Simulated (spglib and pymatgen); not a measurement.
## BaCo$_{2}$P$_{2}$H$_{2}$O$_{9}$ in C2

Space group C2 (No. 5); a = 9.320 Å, b = 4.959 Å, c = 8.432 Å, α = 90.00°, β = 91.78°, γ = 90.00°

```tsv
atom	site	symmetry	x	y	z
Ba	2b	2	0.5000	0.7220	0.5000
Co	4c	1	0.1679	0.6678	0.1472
H	4c	1	0.0595	0.2898	0.9334
P	4c	1	0.3446	0.2343	0.2370
O	2a	2	0.0000	0.4045	0.0000
O	4c	1	0.3151	0.3584	0.0672
O	4c	1	0.0050	0.7857	0.2888
O	4c	1	0.2434	0.3935	0.3448
O	4c	1	0.1796	0.4259	0.7552
```

Question: Generate every atomic position in the conventional cell.

Answer: 32 atoms, in fractional coordinates:

| atom | x | y | z |
|---|---|---|---|
| Ba | 0.0000 | 0.2220 | 0.5000 |
| Ba | 0.5000 | 0.7220 | 0.5000 |
| Co | 0.1679 | 0.6678 | 0.1472 |
| Co | 0.3321 | 0.1678 | 0.8528 |
| Co | 0.6679 | 0.1678 | 0.1472 |
| Co | 0.8321 | 0.6678 | 0.8528 |
| H | 0.0595 | 0.2898 | 0.9334 |
| H | 0.4405 | 0.7898 | 0.0666 |
| H | 0.5595 | 0.7898 | 0.9334 |
| H | 0.9405 | 0.2898 | 0.0666 |
| P | 0.1554 | 0.7343 | 0.7630 |
| P | 0.3446 | 0.2343 | 0.2370 |
| P | 0.6554 | 0.2343 | 0.7630 |
| P | 0.8446 | 0.7343 | 0.2370 |
| O | 0.0000 | 0.4045 | 0.0000 |
| O | 0.5000 | 0.9045 | 0.0000 |
| O | 0.1849 | 0.8584 | 0.9328 |
| O | 0.3151 | 0.3584 | 0.0672 |
| O | 0.6849 | 0.3584 | 0.9328 |
| O | 0.8151 | 0.8584 | 0.0672 |
| O | 0.0050 | 0.7857 | 0.2888 |
| O | 0.4950 | 0.2857 | 0.7112 |
| O | 0.5050 | 0.2857 | 0.2888 |
| O | 0.9950 | 0.7857 | 0.7112 |
| O | 0.2434 | 0.3935 | 0.3448 |
| O | 0.2566 | 0.8935 | 0.6552 |
| O | 0.7434 | 0.8935 | 0.3448 |
| O | 0.7566 | 0.3935 | 0.6552 |
| O | 0.1796 | 0.4259 | 0.7552 |
| O | 0.3204 | 0.9259 | 0.2448 |
| O | 0.6796 | 0.9259 | 0.7552 |
| O | 0.8204 | 0.4259 | 0.2448 |

Structure: Materials Project mp-644003, relaxed with DFT. Analysis: spglib and pymatgen, 0.01 Å.
